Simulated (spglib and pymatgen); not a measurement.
## Rb$_{2}$Hg$_{7}$: a form to analyse

```
Rb2Hg7
1.0
    7.08437     0.00000     0.00000
   -3.54218     6.13524     0.00000
    0.00000     0.00000     6.57971
Rb Hg
2 7
Direct
  0.33333   0.66667   0.84567
  0.66667   0.33333   0.15433
  0.18053   0.36106   0.33588
  0.81947   0.63894   0.66412
  0.63894   0.81947   0.33588
  0.36106   0.18053   0.66412
  0.18053   0.81947   0.33588
  0.81947   0.18053   0.66412
  0.00000   0.00000   0.00000
```

**Question.** Compute the reciprocal basis b1, b2, b3 (a_i·b_j = 2π δ_ij).

**Answer.** rows in 1/Å:
```
0.8869  0.5121  0.0000
0.0000  1.0241  0.0000
0.0000  0.0000  0.9549
```

Zone volume 0.8674 Å⁻³.

**Question.** How many irreducible k-points remain of a Γ-centred 7×7×7 mesh, with time reversal?

**Answer.** 44 of 343.

Structure: Materials Project mp-31474, relaxed with DFT. (spglib and pymatgen; tolerance 0.01 Å.)
